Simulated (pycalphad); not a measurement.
CALPHAD calculation (pycalphad, COST 507 light-alloy database (1999)), 1 atm. These are 1990s assessments: newer ones move some temperatures and phases. Phase fractions are per mole of atoms.

### Question
Give the equilibrium state of Cu-1.15Cr (at.%) at 857 °C.

### Answer
FCC_A1, fraction 0.990, with 0.15 Cr at.%; BCC_A2, fraction 0.010, with >99.99 Cr at.%.

FCC_A1 is fcc; BCC_A2 is bcc.
